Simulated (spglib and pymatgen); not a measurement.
Space group P4₁32 (No. 213); a = b = c = 6.9484 Å, α = β = γ = 90.00°

| atom | site | symmetry | x | y | z |
|---|---|---|---|---|---|
| Re | 8c | .3. | 0.0666 | 0.0666 | 0.0666 |
| Mo | 12d | ..2 | 0.1250 | 0.2050 | 0.4550 |
| C | 4a | .32 | 0.3750 | 0.3750 | 0.3750 |

Q: Compute the powder pattern for Cu Kα1 radiation (λ = 1.54056 Å).

A: Simulated powder pattern, Cu Kα1, λ = 1.54056 Å (kinematic, ideal powder, no thermal factors, no anomalous dispersion; the 30 strongest lines at most, above 1 %, up to 2θ = 90°):

| 2θ (°) | d (Å) | I/Imax (%) | hkl |
|---|---|---|---|
| 18.04 | 4.913 | 19 | (110) |
| 22.14 | 4.012 | 12 | (111) |
| 31.51 | 2.837 | 3.2 | (211) |
| 36.55 | 2.457 | 5.2 | (220) |
| 38.85 | 2.316 | 100 | (221) |
| 41.04 | 2.197 | 56 | (310) |
| 43.14 | 2.095 | 26 | (311) |
| 47.12 | 1.927 | 6.3 | (320) |
| 49.01 | 1.857 | 22 | (321) |
| 54.40 | 1.685 | 10 | (410)+(322) |
| 56.11 | 1.638 | 3.3 | (411)+(330) |
| 57.79 | 1.594 | 2.0 | (331) |
| 59.44 | 1.554 | 3.5 | (420) |
| 68.84 | 1.363 | 33 | (431)+(510) |
| 70.34 | 1.337 | 8.1 | (511)+(333) |
| 73.31 | 1.290 | 28 | (432)+(520) |
| 74.77 | 1.269 | 5.8 | (521) |
| 80.54 | 1.192 | 2.6 | (530)+(433) |
| 81.97 | 1.174 | 3.6 | (531) |
| 83.39 | 1.158 | 13 | (442) |
| 84.80 | 1.142 | 3.4 | (610) |
| 86.22 | 1.127 | 2.2 | (532)+(611) |
| 89.03 | 1.099 | 3.6 | (620) |

The structure is the DFT-relaxed one (GGA, GGA+U or r2SCAN) of Materials Project entry mp-1190846. Worked out with spglib and pymatgen to 0.01 Å.
